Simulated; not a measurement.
## 1T-MnBrI monolayer in a perpendicular field

Wanted: the out-of-plane response of the 1T-MnBrI monolayer. A positive field points along +c.

Main program and level: unnamed code; plane-wave DFT, PBE-D3(BJ), built-in PAW.

### 1. Starting point

The cell holds 3 atoms: 1 I, 1 Mn and 1 Br. Cell: a = 3.666 Å, b = 3.666 Å, c = 37.230 Å, α = 90.0°, β = 90.0°, γ = 120.0°. Vacuum lies along c.

### 2. Relaxation

The starting cell is a guess, so the in-plane lattice and the atoms are relaxed first, with the slab cut off from its images along the normal.

File input.yaml:

```yaml
crystal:
  lattice:
    - [3.666403, 0.0, 0.0]
    - [-1.8332015, 3.1751981385, 0.0]
    - [0.0, 0.0, 37.2295020318]
  atoms:
    - { symbol: I, position: [0.6666666667, 0.3333333333, 0.4579701331] }
    - { symbol: Mn, position: [0.0, 0.0, 0.5042978787], spin: 4.0 }
    - { symbol: Br, position: [0.3333333333, 0.6666666667, 0.5420298669] }
  periodic: [true, true, false]
magnetization:
  spin_polarized: true
kpoints:
  mp_grid: { grid: [12, 12, 1] }
hamiltonian:
  xc: pbe
  dispersion: d3bj
scf:
  occupations: { method: fermi_dirac, width: 0.05 }
  convergence: { dr2_threshold: 1.0e-09 }
relax:
  f_tol: 0.004
  max_steps: 90
  cell: {}
output:
  write_potential: true
  write_density: true
  volumetric_format: npy
```

Started as:

```sh
$ dft run input.yaml --threads 4 --pin off --max-ram 6144MiB --backend cpu --events-out ev --progress --plain --runs-dir out
```

Numbers of over 12 decimals in the logs are rounded to 6 here.

The log of the run:

```text
Warning: relax.cell: scf.convergence.dr2_threshold = 1e-9 eV is looser than the 1.74030250518e-10 eV advised for a relaxation that steers and ends on the stress (1e-10 eV for each atom of the cell: 3, times the square of relax.cell.stress_2d_tol = 0.05 N/m over 13.1 Å (the atoms' height at the walk's start and 5 Å past either face), 3.808e-2 GPa, over a crystal's default 0.05). What an SCF threshold leaves in a stress goes as its square root, and in the free energy as the threshold itself, and one threshold admits the most on a small cell: [figures from the program's tests cut] Set scf.convergence.dr2_threshold to 1.74030250518e-10 eV or tighter. [rest of the remark cut]
Engine: dft, x86_64-unknown-linux-gnu
Pseudopotentials: kind: paw
Pseudopotential: I, paw, valence charge 17, recommended cutoff 420 eV (normal), I.paw
Pseudopotential: Mn, paw, valence charge 15, recommended cutoff 420 eV (normal), Mn.paw
Pseudopotential: Br, paw, valence charge 7, recommended cutoff 420 eV (normal), Br.paw
Functional definition: PBE
  parameter kappa = 0.804
  parameter beta = 0.066725
  exchange = pbe_x(kappa = kappa, mu = beta*pi^2/3)
  correlation = pbe_c(beta = beta)
Crystal: 3 atoms, lattice volume = 433.409 Å³
Basis set: ecut = 420 eV, 8417 PW (Γ), exchange–correlation on 50×50×500 points (8 copies of the dense FFT grid, shifted against one another)
Bands: 26, of which v1, the nominal top of the filled ones, is band 20 counted from 1 (19 counted from 0)
Symmetry: 6 space group operations
Space group: P3m1 (ITA 156), of the structure as read, at distance tolerance 7.6e-5 Å
Magnetic group: BNS 156.49 (UNI 1279), of the structure as read, at distance tolerance 7.6e-5 Å
k-points: 19 of 144 (time reversal used)
Non-local potential: I, projectors of the file, l = 0: 2, l = 1: 2, l = 2: 2, l = 3: 2
Non-local potential: Mn, projectors of the file, l = 0: 3, l = 1: 2, l = 2: 3, l = 3: 1
Non-local potential: Br, projectors of the file, l = 0: 2, l = 1: 2, l = 2: 2
PAW form: soft (Blöchl's): semilocal exchange-correlation on the pseudo side does not see the compensation charge
PAW one-centre angular grid: I, 590 points (default); XC on 64 Gauss nodes
PAW one-centre angular grid: Mn, 590 points (default); XC on 64 Gauss nodes
PAW one-centre angular grid: Br, 110 points (default); XC on 64 Gauss nodes
Initial density: superposition of atomic densities (neutral atoms: chi_scale 0, normalization atom)
Starting moments: Σ|m| = 4 μB on 1 of 3 sites
Initial wavefunctions: pseudopotential atomic-orbital guess
Functional: x = pbe(κ = 0.804, μ = 0.219515), c = pbe(β = 0.066725)
iter 1 solved again at ethr=1.82e-3 eV; its pass at ethr=3.10e-3 eV (dr2=7.09e-1 eV) is discarded
SCF iter   1: F=—  HF=-14195.949973 eV  |F-HF|=—  |Δ(HF+E_count)|=         —  Δρ=1.68e-2 (↑1.68e-2 ↓7.61e-3)  dr2=7.16e-1  dr2_m=5.21e-1  M=4.784 μB ∫|m|=4.785 μB  β_m=0.30  ethr=1.82e-3  ⟨swp⟩=1.1  Hψ=10347  notcnv=0
Mixer restart at iter 1: flushing history
preconditioner: auto → LDOS  [metal: Δε(μ)=0.043 eV  Ē_g=9.325 eV  σ=0.050 eV  W_gap=0.21  n_scr=20 (ndim 8)  ℏωp=8.2 eV  f_vac=0.804  D(μ)=1.64/eV (n_scr^D=8)]
spin=Collinear: LDOS preconditioning applied to the charge; magnetization (m = ρ↑ − ρ↓) channel mixes plain (no charge-response kernel on spin).
SCF iter   2: F=—  HF=-14196.329002 eV  |F-HF|=—  |Δ(HF+E_count)|=   3.79e-1  Δρ=1.10e-2 (↑1.10e-2 ↓6.58e-3)  dr2=1.77e-1  dr2_m=2.79e-1  M=4.874 μB ∫|m|=4.874 μB  β_m=0.57  ethr=1.82e-3  ⟨swp⟩=4.2  Hψ=2030  notcnv=0  defer=10
SCF iter   3: F=—  HF=-14196.864995 eV  |F-HF|=—  |Δ(HF+E_count)|=         —  Δρ=2.61e-3 (↑1.15e-3 ↓2.61e-3)  dr2=3.83e-2  dr2_m=4.49e-3  M=4.978 μB ∫|m|=4.979 μB  β_m=0.57  ethr=4.54e-4  ⟨swp⟩=5.2  Hψ=2752  notcnv=0  defer=21
SCF iter   4: F=—  HF=-14196.863654 eV  |F-HF|=—  |Δ(HF+E_count)|=   1.34e-3  Δρ=1.57e-3 (↑1.57e-3 ↓8.47e-4)  dr2=4.85e-3  dr2_m=4.95e-3  M=4.978 μB ∫|m|=4.979 μB  β_m=0.63  ethr=9.82e-5  ⟨swp⟩=3.2  Hψ=2356  notcnv=0  defer=34
SCF iter   5: F=—  HF=-14196.871303 eV  |F-HF|=—  |Δ(HF+E_count)|=   7.65e-3  Δρ=4.94e-4 (↑3.87e-4 ↓4.94e-4)  dr2=1.25e-2  dr2_m=2.59e-4  M=4.976 μB ∫|m|=4.977 μB  β_m=0.50  ethr=1.24e-5  ⟨swp⟩=4.1  Hψ=2793  notcnv=0  defer=36
SCF iter   6: F=—  HF=-14196.870538 eV  |F-HF|=—  |Δ(HF+E_count)|=   7.66e-4  Δρ=1.53e-4 (↑1.53e-4 ↓1.47e-4)  dr2=4.96e-4  dr2_m=5.46e-5  M=4.981 μB ∫|m|=4.982 μB  β_m=0.62  ethr=1.24e-5  ⟨swp⟩=3.2  Hψ=2089  notcnv=0  defer=39
SCF iter   7: F=—  HF=-14196.870517 eV  |F-HF|=—  |Δ(HF+E_count)|=   2.05e-5  Δρ=7.02e-5 (↑5.52e-5 ↓7.02e-5)  dr2=5.09e-5  dr2_m=9.59e-6  M=4.982 μB ∫|m|=4.983 μB  β_m=0.62  ethr=1.27e-6  ⟨swp⟩=3.2  Hψ=1950  notcnv=0  defer=39
SCF iter   8: F=—  HF=-14196.870537 eV  |F-HF|=—  |Δ(HF+E_count)|=   2.04e-5  Δρ=2.76e-5 (↑2.76e-5 ↓2.15e-5)  dr2=3.71e-6  dr2_m=1.80e-6  M=4.982 μB ∫|m|=4.983 μB  β_m=0.61  ethr=1.31e-7  ⟨swp⟩=3.1  Hψ=1903  notcnv=0  defer=38
SCF iter   9: F=—  HF=-14196.870541 eV  |F-HF|=—  |Δ(HF+E_count)|=   3.94e-6  Δρ=1.59e-5 (↑1.59e-5 ↓7.23e-6)  dr2=1.84e-6  dr2_m=3.90e-7  M=4.982 μB ∫|m|=4.983 μB  β_m=0.61  ethr=9.50e-9  ⟨swp⟩=3.2  Hψ=2062  notcnv=0  defer=38
SCF iter  10: F=—  HF=-14196.870541 eV  |F-HF|=—  |Δ(HF+E_count)|=   4.03e-8  Δρ=2.21e-6 (↑2.21e-6 ↓2.13e-6)  dr2=2.10e-8  dr2_m=1.47e-8  M=4.982 μB ∫|m|=4.983 μB  β_m=0.77  ethr=4.73e-9  ⟨swp⟩=3.3  Hψ=1865  notcnv=0  defer=38
SCF iter  11: F=—  HF=-14196.870542 eV  |F-HF|=—  |Δ(HF+E_count)|=   2.43e-7  Δρ=5.42e-7 (↑5.42e-7 ↓3.31e-7)  dr2=1.40e-9  dr2_m=4.44e-10  M=4.982 μB ∫|m|=4.983 μB  β_m=0.72  ethr=5.37e-11  ⟨swp⟩=3.9  Hψ=2260  notcnv=0  defer=38
SCF iter  12: F=-14196.870542 eV  HF=-14196.870542 eV  |F-HF|=9.64e-11  |Δ(HF+E_count)|=   6.85e-9  Δρ=1.76e-7 (↑1.68e-7 ↓1.76e-7)  dr2=3.16e-10  dr2_m=4.88e-11  M=4.982 μB ∫|m|=4.983 μB  ethr=2.56e-12  ⟨swp⟩=9.5  Hψ=7475  notcnv=0
WARN: dispersion: an atom stands within reach of a switch of its C6 between two reference coordination numbers of its element: through that C6 alone, e_disp changes by 0.025 eV or more while the distances to its neighbours run over a stretch of 0.05 Å that contains this geometry (sites counted from 0 in the run's list of atoms or, in a supercell that it derives, in that cell's: here a list of 3) — site 1 (Mn): coordination number 5.805 (about 5.64 to 5.97 with every neighbour 0.05 Å farther or nearer), switch near 5.763 between the references 9.885 (weight 0.94) and 1.641 (weight 0.06), e_disp changing by some 0.15 eV. [rest of the remark cut]
SCF 1 converged in 12 iterations: F = -14196.870542 eV  dr2 = 3.16e-10
[...]
preconditioner: auto → Resta (q_TF=auto, 1.780 Å⁻¹)  ε∞=1.7  [insulator: Δε(μ)=1.081 eV  Ē_g=8.925 eV  σ=0.050 eV  W_gap=1.00  n_scr=20 (ndim 8)  ℏωp=7.6 eV  f_vac=0.808  D(μ)=0.00/eV (n_scr^D=0)  ε∞_Penn≈1.7  vacuum switching on, ρ_ref=5.8e-3 e/Å³]
spin=Collinear: Resta preconditioning applied to the charge; magnetization (m = ρ↑ − ρ↓) channel mixes plain (no charge-response kernel on spin).
SCF iter   2: F=—  HF=-14197.420162 eV  |F-HF|=—  |Δ(HF+E_count)|=   1.98e-2  Δρ=8.83e-5 (↑8.75e-5 ↓8.83e-5)  dr2=1.10e-5  dr2_m=5.73e-7  M=5.000 μB ∫|m|=5.001 μB  β_m=0.56  ethr=1.06e-7  ⟨swp⟩=3.9  Hψ=2544  notcnv=0
SCF iter   3: F=—  HF=-14197.423420 eV  |F-HF|=—  |Δ(HF+E_count)|=   3.26e-3  Δρ=4.05e-5 (↑4.00e-5 ↓4.05e-5)  dr2=3.47e-6  dr2_m=9.88e-8  M=5.000 μB ∫|m|=5.001 μB  β_m=0.60  ethr=2.81e-8  ⟨swp⟩=3.5  Hψ=2218  notcnv=0
SCF iter   4: F=—  HF=-14197.424464 eV  |F-HF|=—  |Δ(HF+E_count)|=   1.04e-3  Δρ=9.03e-6 (↑8.90e-6 ↓9.03e-6)  dr2=7.31e-7  dr2_m=1.15e-8  M=5.000 μB ∫|m|=5.001 μB  β_m=0.62  ethr=8.90e-9  ⟨swp⟩=3.6  Hψ=2146  notcnv=0  defer=6
SCF iter   5: F=—  HF=-14197.424540 eV  |F-HF|=—  |Δ(HF+E_count)|=   7.60e-5  Δρ=3.04e-6 (↑2.71e-6 ↓3.04e-6)  dr2=1.13e-7  dr2_m=2.97e-9  M=5.000 μB ∫|m|=5.001 μB  β_m=0.62  ethr=1.88e-9  ⟨swp⟩=2.3  Hψ=1430  notcnv=0  defer=6
SCF iter   6: F=—  HF=-14197.424551 eV  |F-HF|=—  |Δ(HF+E_count)|=   1.14e-5  Δρ=1.07e-6 (↑1.07e-6 ↓1.00e-6)  dr2=8.09e-9  dr2_m=2.77e-9  M=5.000 μB ∫|m|=5.001 μB  β_m=0.70  ethr=2.88e-10  ⟨swp⟩=3.5  Hψ=1858  notcnv=0  defer=9
SCF iter   7: F=—  HF=-14197.424617 eV  |F-HF|=—  |Δ(HF+E_count)|=   6.59e-5  Δρ=6.34e-7 (↑4.76e-7 ↓6.34e-7)  dr2=5.99e-9  dr2_m=3.70e-10  M=5.000 μB ∫|m|=5.001 μB  β_m=0.71  ethr=2.07e-11  ⟨swp⟩=4.0  Hψ=2421  notcnv=0  defer=15
SCF iter   8: F=—  HF=-14197.424617 eV  |F-HF|=—  |Δ(HF+E_count)|=   3.23e-7  Δρ=3.37e-7 (↑3.37e-7 ↓2.66e-7)  dr2=1.15e-9  dr2_m=2.35e-10  M=5.000 μB ∫|m|=5.001 μB  β_m=0.85  ethr=1.54e-11  ⟨swp⟩=3.3  Hψ=1811  notcnv=0  defer=15
iter 9 met the thresholds in force, and the SCF goes on: an eigenvalue changes by 2.02 meV, over its tolerance of 0.06 meV (output.eigenvalues, Limitations)
SCF iter   9: F=-14197.424618 eV  HF=-14197.424618 eV  |F-HF|=5.04e-9  |Δ(HF+E_count)|=   6.74e-8  Δρ=1.33e-7 (↑1.18e-7 ↓1.33e-7)  dr2=2.76e-10  dr2_m=6.39e-12  M=5.000 μB ∫|m|=5.001 μB  β_m=0.76  ethr=2.56e-12  ⟨swp⟩=16.6  Hψ=7950  notcnv=0
iter 10 met the thresholds in force, and the SCF goes on: an eigenvalue changes by 2.58 meV, over its tolerance of 0.05 meV (output.eigenvalues, Limitations)
SCF iter  10: F=-14197.424618 eV  HF=-14197.424618 eV  |F-HF|=2.83e-9  |Δ(HF+E_count)|=   2.33e-9  Δρ=3.32e-8 (↑2.02e-8 ↓3.32e-8)  dr2=1.15e-11  dr2_m=1.94e-12  M=5.000 μB ∫|m|=5.001 μB  β_m=1.00  ethr=1.00e-12  ⟨swp⟩=6.7  Hψ=5546  notcnv=0
Mixer restart at iter 10: flushing history
SCF iter  11: F=-14197.424618 eV  HF=-14197.424618 eV  |F-HF|=8.73e-11  |Δ(HF+E_count)|=   2.93e-9  Δρ=1.74e-8 (↑1.74e-8 ↓1.26e-8)  dr2=2.91e-11  dr2_m=1.01e-13  M=5.000 μB ∫|m|=5.001 μB  ethr=1.00e-12  ⟨swp⟩=7.9  Hψ=5087  notcnv=0
SCF 8 converged in 11 iterations: F = -14197.424618 eV  dr2 = 2.91e-11
relax step   8: F+E_penalty+E_count = -14197.42461755 eV  Δ(F+E_penalty+E_count) = -2.929e-3 eV  max|allowed force component| = 8.336e-4 eV/Å  Δτ_max = 0.0000 Å  P = +0.041 N/m  Ω = 505.242 Å³  fix = [c, alpha, beta]  reactions: c +0.000 N/m  stress off target by 4.13e-2 N/m on what of the cell is left free  SCF on the basis re-selected at this cell (its energy is not comparable with the rows above)  (11 SCF iters)
basis re-selected at this cell: Δ(F+E_penalty+E_count) = -2.929e-3 eV, ΔP = +0.041 N/m vs the last step (what re-selecting the basis moved, of the pressure what is left beyond the Pulay correction that the steps carried, after the strain that the cell walked since its last selection, with what the two solves' SCF thresholds leave and, on support functions, any second-order correction that the steps lacked; it is no measure of the basis error at this ecutwfc). The dense FFT grid was sized anew with the basis: this SCF ran on 27×27×250 points, the steps before it on 25×25×250, so part of this shift can come from that change (see relax.cell in the input reference). [rest of the remark cut]
WARN: The output density's exchange-correlation potential varies sharply where the density is thin. Do not read a vacuum level from v_tot or v_xc, or from such a field of the output density. On a cell that repeats whose density bears no net charge and no dipole along the vacuum's axis use v_es (v_loc + v_h of the components); under efield.dipole_correction with no amplitude use v_es + v_field, which holds any externa [...]
SCF converged after 11 iterations
an eigenvalue changed by more than its tolerance at an iteration that met the thresholds in force, so the SCF went on 2 times, its first undamped step at iteration 10: the last check found none over its tolerance
Magnetization: 5.0000 μB (22.0000 up, 17.0000 down)
Absolute magnetization: 5.0006 μB (∫|ρ↑−ρ↓|, with the PAW one-centre terms)
Spin contamination: 0.0089 ħ² per cell (⟨S²⟩ above its minimum at these occupations)
Per-site moments (μB) at R_I (Å): [(0.118450, 1.182289), (4.391777, 1.116855), (0.101453, 1.116855)]
Free energy (F): -14197.424618 eV
Harris-Foulkes:  -14197.424618 eV  (|F-HF|=8.73e-11)
Internal energy: -14197.424616 eV  (E = F + TS)
E sigma→0 (E₀):  -14197.424617 eV
Entropy (-TS):   -0.000001 eV (-0.000 meV/atom)
Fermi energy:    -4.883487 eV
--- Per-component energies (eV) ---
  E_band       = -1204.256280
  E_kinetic    = 620.494858
  E_local      = -83836.859633  (includes V_loc(G=0)·N_el)
  E_nonlocal   = 233.644324
  E_hartree    = 41445.251846
  E_xc         = -502.360551
  E_vxc        = -372.440268  (∫ρ·V_xc dr)
  E_paw        = -8371.329554  (= ΣΔE_a)
  E_vpaw       = -739.599661  (= ΣTr[D̂ρ^β])
  E_aug_tail   = -0.000008  (compensation charges beyond the density's cutoff)
  E_ewald      = 36214.448046
  E_disp       = -0.713945  (pairwise vdW)
  E_smearing   = -0.000001  (= −TS)
  E_closure    = -0.000000  (closes the sum)
  Σ components = -14197.424618   (vs F -14197.424618, Δ=0.00e0)
--- Forces (eV/Å), atoms counted from 1 ---
  atom   1  I      0.00000000    -0.00000000     0.00056490
  atom   2  Mn     0.00000000    -0.00000000    -0.00083370
  atom   3  Br    -0.00000000     0.00000000     0.00026836
  max |Σ_I F_I| component: 4.30e-7 eV/Å
--- 2D stress c σ (N/m, compression-positive) ---
        0.041271       0.000000       0.000000
        0.000000       0.041271       0.000000
        0.000000       0.000000       0.000000
  P = ½ c Tr σ = 0.0413 N/m
--- Band table (eV; the first three rows and the last of 38) ---
  k-point 0 ↑: bands = [... 16 lower, -7.7984, -7.4663, -6.8899, -6.8899, -5.4040, -5.4040, -2.5757, -1.0680, ... 2 higher]
  k-point 1 ↑: bands = [... 16 lower, -7.8300, -7.4660, -6.9850, -6.9096, -5.6759, -5.4516, -2.3259, -0.7660, ... 2 higher]
  k-point 2 ↑: bands = [... 16 lower, -7.9214, -7.4531, -7.1017, -6.9892, -6.1714, -5.5549, -1.7828, -0.5180, ... 2 higher]
  k-point 18 ↓: bands = [... 16 lower, -7.6486, -3.7686, -3.6690, -3.5576, -3.2466, -2.9396, -0.4817, 0.7613, ... 2 higher]
  the weakly bound empty levels are not read free of the cell's end (no_gap_told)
--- Relaxed structure (7 steps of the walk, 7 accepted, 1 SCFs on fresh bases) ---
  F+E_penalty+E_count = -14197.42461755 eV   max|allowed force component| = 8.336e-4 eV/Å   (the final SCF, on the basis selected at the relaxed cell)
  cell:  # Å, volume = 505.2420 Å³
    - [3.958592, 0, 0]
    - [-1.979296, 3.428242, 0]
    - [0, 0, 37.2295020318]
  atoms:
    - { symbol: I, position: [0.666667, 0.333333, 0.457464] }
    - { symbol: Mn, position: [4.905452268219704e-19, 0, 0.503921] }
    - { symbol: Br, position: [0.333333, 0.666667, 0.542912] }
```

Run time: 1.8 min. Hardware: 4 threads of Intel Xeon Platinum 8175M at 2.50GHz (Skylake/Cascade Lake), shared host; peak memory 1.1 GiB; 6.8 min of CPU time.

Relaxation path:

```tsv
step	energy less that of the first step (eV)	largest force component (eV/Å)	volume (Å³)
1	0.0000	1.6506	433.41
2	-0.3831	0.6662	452.69
3	-0.5306	0.2418	484.62
4	-0.5487	0.1102	499.72
5	-0.5508	0.0531	504.43
6	-0.5511	0.0043	505.17
7	-0.5511	0.0006	505.24
8*	-0.5541	0.0008	505.24
```

Relaxation steps marked * repeat the geometry before them on a plane-wave basis chosen anew for their cell, so energy and pressure can jump there.

The run keeps the 6 symmetry operations that it works with, so distortions that break them were not tested.

```tsv
cell as run	before	after	change
a (Å)	3.666	3.959	+8.0 %
b (Å)	3.666	3.959	+8.0 %
```

The atoms that moved most (Å, along periodic axes as changes of fractional coordinates times the final cell, across vacuum about the mean position):

```tsv
atom	dx	dy	dz	length
Br3	0.000	0.000	0.033	0.033
I1	0.000	0.000	-0.019	0.019
Mn2	0.000	0.000	-0.014	0.014
```

The relaxed structure:

```xyz
3
Lattice="3.9586 0.0000 0.0000 -1.9793 3.4282 0.0000 0.0000 0.0000 37.2295" Properties=species:S:1:pos:R:3
I     1.9793    1.1427   17.0312
Mn    0.0000    0.0000   18.7607
Br    0.0000    2.2855   20.2124
```

This step gave:

```yaml
total_moment: 5.000 μB
site_moments: 0.1185, 4.392, 0.1015 μB
```

Site moment by atom:

```tsv
atom	site moment (μB)
I1	0.12
Mn2	4.39
Br3	0.10
```

The lattice constant a goes from 3.666 to 3.959 Å.

[end of part 1 of 2]

[Logs are printed without paths, hosts, clocks, repeated set-up lines and the standing remarks that a program may print on its own settings, such as how far it seeks lower states.]

[Hosts, paths, dates, database ids (printed as entryN), source tags and the programs' standing remarks are cut or masked in the printed files.]

[Maps of the electrostatic potential energy from the program leave out the sawtooth potential of an applied field or a dipole correction, so their vacuum need not be flat; planar profiles and work functions include it.]
